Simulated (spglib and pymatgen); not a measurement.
# Mn$_{2}$Ga$_{2}$S$_{5}$ structure problem

Space group P-3m1 (No. 164); a = 3.7279 Å, b = 3.7279 Å, c = 15.3335 Å, α = 90.00°, β = 90.00°, γ = 120.00°

```
atom  site  symmetry       x       y       z
----  ----  --------  ------  ------  ------
Mn      2d       3m.  0.3333  0.6667  0.4019
Ga      2d       3m.  0.6667  0.3333  0.1714
S       1b      -3m.  0.0000  0.0000  0.5000
S       2d       3m.  0.6667  0.3333  0.3169
S       2d       3m.  0.3333  0.6667  0.1059
```

Problem. List the strongest reflections for Cu Kα radiation (λ = 1.54184 Å).

Solution. Simulated powder pattern, Cu Kα, λ = 1.54184 Å (kinematic, ideal powder, no thermal factors, no anomalous dispersion; the 30 strongest lines at most, above 1 %, up to 2θ = 90°):

```csv
2θ (°),I/Imax (%),hkl
5.76,35,(0001)
11.54,8.7,(0002)
17.35,32,(0003)
23.20,43,(0004)
27.63,69,(1 0 -1 0)
28.25,31,(0 1 -1 1)+(1 0 -1 1)
30.03,59,(1 0 -1 2)+(0 1 -1 2)
32.81,99,(0 1 -1 3)+(1 0 -1 3)
36.38,48,(0 1 -1 4)+(1 0 -1 4)
40.57,37,(1 0 -1 5)+(0 1 -1 5)
48.86,88,(1 1 -2 0)
50.34,100,(0 1 -1 7)+(1 0 -1 7)
52.24,11,(1 1 -2 3)
54.76,22,(1 1 -2 4)
55.78,5.4,(1 0 -1 8)+(0 1 -1 8)
57.05,8.1,(2 0 -2 0)
58.42,8.9,(0 2 -2 2)+(2 0 -2 2)
60.11,15,(2 0 -2 3)+(0 2 -2 3)
62.42,8.9,(2 0 -2 4)+(0 2 -2 4)
65.33,8.5,(0 2 -2 5)+(2 0 -2 5)
67.64,5.2,(1 0 -1 10)+(0 1 -1 10)
72.77,31,(2 0 -2 7)+(0 2 -2 7)
74.08,8.3,(1 0 -1 11)+(0 1 -1 11)
75.62,6.2,(1 1 -2 9)
78.36,6.0,(2 1 -3 0)
79.54,6.5,(2 1 -3 2)+(1 2 -3 2)
81.01,12,(1 2 -3 3)+(2 1 -3 3)
81.24,8.2,(1 1 -2 10)
83.06,7.8,(1 2 -3 4)+(2 1 -3 4)
85.68,7.7,(2 1 -3 5)+(1 2 -3 5)
```

Structure: Materials Project mp-1078896, relaxed with DFT. (spglib and pymatgen; tolerance 0.01 Å.)
